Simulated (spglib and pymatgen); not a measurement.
```yaml
crystal:
  lattice:
    - [4.39566, 0.00000, 0.00000]
    - [0.00000, 4.39566, 0.00000]
    - [0.00000, 0.00000, 9.90031]
  atoms:
    - { symbol: Ce, position: [0.00000, 0.50000, 0.25454] }
    - { symbol: Ce, position: [0.50000, 0.00000, 0.74546] }
    - { symbol: Ge, position: [0.50000, 0.50000, 0.50000] }
    - { symbol: Ge, position: [0.00000, 0.00000, 0.50000] }
    - { symbol: Ge, position: [0.50000, 0.00000, 0.12886] }
    - { symbol: Ge, position: [0.00000, 0.50000, 0.87114] }
    - { symbol: Pt, position: [0.00000, 0.00000, 0.00000] }
    - { symbol: Pt, position: [0.50000, 0.50000, 0.00000] }
    - { symbol: Pt, position: [0.00000, 0.50000, 0.62230] }
    - { symbol: Pt, position: [0.50000, 0.00000, 0.37770] }
```

**Question.** Give the reciprocal lattice vectors (with 2π) and the volume of the Brillouin zone.

**Answer.** rows in 1/Å:
```
1.4294  0.0000  0.0000
0.0000  1.4294  0.0000
0.0000  0.0000  0.6346
```

Zone volume 1.297 Å⁻³.

**Question.** Reduce the Γ-centred 8×8×4 Monkhorst–Pack mesh by symmetry and time reversal: how many points are left?

**Answer.** 45 of 256.

The structure is the DFT-relaxed one (GGA, GGA+U or r2SCAN) of Materials Project entry mp-20400. By spglib and pymatgen, symprec 0.01 Å.
